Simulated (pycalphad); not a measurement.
Effect of Zn content in Al-Cu-Zn

CALPHAD calculation (pycalphad, COST 507 light-alloy database (1999)), 1 atm. These are 1990s assessments: newer ones move some temperatures and phases. Not assessed as a whole: an extrapolation from subsystems, which can miss ternary compounds. Amounts are mole fractions of atoms.

```tsv
alloy	liquidus (K)	first solid	solidus (K)	phases at 540 K
Al-0.6521Cu-1.27Zn (wt.%)	930	fcc	912	fcc 1.00, ALCU_THETA under 0.01
Al-0.6377Cu-4.991Zn (wt.%)	923	fcc	898	fcc 1.00, ALCU_THETA under 0.01
Al-0.6285Cu-7.367Zn (wt.%)	919	fcc	889	fcc 1.00, ALCU_THETA under 0.01
Al-0.6195Cu-9.698Zn (wt.%)	915	fcc	881	fcc 1.00, ALCU_THETA under 0.01
Al-0.6024Cu-14.14Zn (wt.%)	908	fcc	864	fcc 0.99, bcc 0.01
Al-0.5862Cu-18.35Zn (wt.%)	900	fcc	848	fcc 0.99, bcc 0.01
```

Database names, with the compositions (at.%) that they take in these runs: ALCU_THETA: Al 67 Cu 33.
